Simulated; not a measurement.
**What a tighter setting buys: kpoints.mp_grid.grid, Y₃Be (P1, 8 atoms in the cell)**

Cell: a = 7.1278 Å, b = 7.1278 Å, c = 5.7170 Å, α = 90.00°, β = 90.00°, γ = 120.00°.

Method: PBE (plane waves, PAW).

Base settings: kpoints.mp_grid.grid = 4 4 4; hamiltonian.xc = pbe; hamiltonian.pseudopotentials = {kind: paw} (the program's default PAW files); scf.occupations.method = fermi_dirac; scf.occupations.width = 0.05 eV.

Misses are taken against the tightest run, 9 9 9, which need not be fully converged itself. The energy is the free energy per atom.

The count of work is k-points × plane waves × bands × iterations; it is no time, and leaves out set-up, grids and terms that scale otherwise. Core times come from one kind of shared machine and are given to one figure; runs under 30 s give none.

The starting cell was generated: these elements placed on a structure prototype, without a prior relaxation; it need not be a known phase or ordering of this composition. Its atoms were displaced at random. In the base run, with a pressure of about -6 GPa the cell is away from its equilibrium volume at this level. In the base run, forces exceed 1 eV/Å. The program's pressure includes its estimate of the finite-basis (Pulay) stress.

```
kpoints.mp_grid.grid  energy less reference (meV/atom)  pressure less reference (GPa)  largest difference in the force on any atom (eV/Å)  count of work / reference  core time / reference (rough)
--------------------  --------------------------------  -----------------------------  --------------------------------------------------  -------------------------  -----------------------------
1 1 1                                           -70.40                          -1.91                                               0.759                     0.0031                              –
2 2 2                                             7.23                           0.25                                               0.059                      0.022                              –
3 3 3                                             5.56                           0.06                                               0.036                      0.038                              –
4 4 4                                             0.25                           0.03                                               0.018                      0.099                              –
5 5 5                                            -0.15                           0.00                                               0.005                       0.17                            0.2
5 5 6                                             0.04                           0.00                                               0.005                       0.21                            0.2
6 6 7                                             0.08                           0.00                                               0.002                       0.35                            0.4
7 7 8                                            -0.09                           0.00                                               0.003                       0.54                            0.6
9 9 9                                             0.00                           0.00                                               0.000                        1.0                              1
```

Coarsest setting among those run that, with all tighter ones, holds the energy within 2 meV/atom of the reference: 4 4 4, off by 0.25 meV/atom; it needs 0.099 of the reference's count of work.

The step from 3 3 3 to 4 4 4: it takes the miss in the energy from 5.6 to 0.25 meV/atom, for 2.6 times the count of work.

Left out of this page: 1 run of the series stopped by limits of time or memory.

Keys are those of the program.
